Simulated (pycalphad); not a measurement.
# Phase fractions of Zn-19.9Mg (at.%)

Computed with pycalphad from the COST 507 light-alloy database (1999), at 1 atm. The database dates from 1999; later assessments differ in places, in temperatures and in the compounds included. Amounts are mole fractions of atoms. Kinetics are ignored, which matters at the lower temperatures.

| T (°C) | liquid | LAVES_C14 | MG2ZN11 |
|---|---|---|---|
| 557 | 1.000 | - | - |
| 537 | 0.957 | 0.043 | - |
| 517 | 0.829 | 0.171 | - |
| 497 | 0.745 | 0.255 | - |
| 477 | 0.686 | 0.314 | - |
| 457 | 0.641 | 0.359 | - |
| 437 | 0.605 | 0.395 | - |
| 417 | 0.576 | 0.424 | - |
| 397 | 0.553 | 0.447 | - |
| 377 | - | 0.257 | 0.743 |
| 357 | - | 0.257 | 0.743 |
| 337 | - | 0.256 | 0.744 |
| 317 | - | 0.255 | 0.745 |
| 297 | - | 0.255 | 0.745 |
| 277 | - | 0.254 | 0.746 |
| 257 | - | 0.254 | 0.746 |
| 237 | - | 0.253 | 0.747 |
| 217 | - | 0.253 | 0.747 |
| 197 | - | 0.253 | 0.747 |
| 177 | - | 0.252 | 0.748 |
| 157 | - | 0.252 | 0.748 |
| 137 | - | 0.252 | 0.748 |
| 117 | - | 0.252 | 0.748 |
| 97 | - | 0.252 | 0.748 |
| 77 | - | 0.252 | 0.748 |
| 57 | - | 0.252 | 0.748 |
| 37 | - | 0.252 | 0.748 |

Database names, with the compositions (at.%) that they take in these runs: LAVES_C14: Zn 67 Mg 33; MG2ZN11: Zn 85 Mg 15.
